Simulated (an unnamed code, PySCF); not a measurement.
System: Be3, net charge 0, singlet state. SMILES: [Be]1[Be][Be]1
Geometry from a B3LYP-D3(BJ)/def2-TZVP (unnamed code) optimisation:
```
Be
Be 1 2.1879
Be 1 2.1879 2 60.00
```

Wanted: vertical ionisation energy (to the doublet state of charge +1; each state is the SCF solution reached for its spin; the molecule has degenerate orbitals, so one determinant may break the symmetry; for the doublet the Hartree-Fock reference is unstable and T1 is 0.061; for the singlet the Hartree-Fock reference is unstable and T1 is 0.039), in eV. Valence correlation only, unless marked. Open shells are spin-unrestricted. No spin-orbit coupling. No relativistic terms.  The program attaches cautions to a run behind MP2/def2-SVPD: large difference. The program attaches cautions to a run behind SCS-MP2/def2-SVPD: large difference. The program attaches cautions to a run behind CCSD(T)/def2-SVPD: large difference.

```csv
level,program,vertical ionisation energy (eV)
RI-HF/def2-QZVPPD,unnamed code,5.90
PBE/def2-TZVPD,unnamed code,7.40
B3LYP/def2-TZVPD,unnamed code,7.38
PBE0/def2-TZVPD,unnamed code,7.30
BHLYP/def2-TZVPD,unnamed code,7.13
M06-2X/def2-TZVPD,PySCF,7.28
wB97X-V/def2-TZVPD,unnamed code,7.23
B2PLYP/def2-TZVPD,unnamed code,7.40
MP2/def2-SVPD,unnamed code,7.26
RI-MP2/def2-QZVPPD,unnamed code,7.67
SCS-MP2/def2-SVPD,unnamed code,7.33
CCSD/def2-QZVPPD,unnamed code,7.42
CCSD(T)/def2-SVPD,unnamed code,7.42
CCSD(T)/def2-QZVPPD,unnamed code,7.60
```

For comparison, minus the highest occupied orbital energy (PySCF): 5.23 eV at TPSSh/def2-TZVPD, 4.96 eV at TPSS/def2-TZVPD, 6.23 eV at M06-2X/def2-TZVPD.
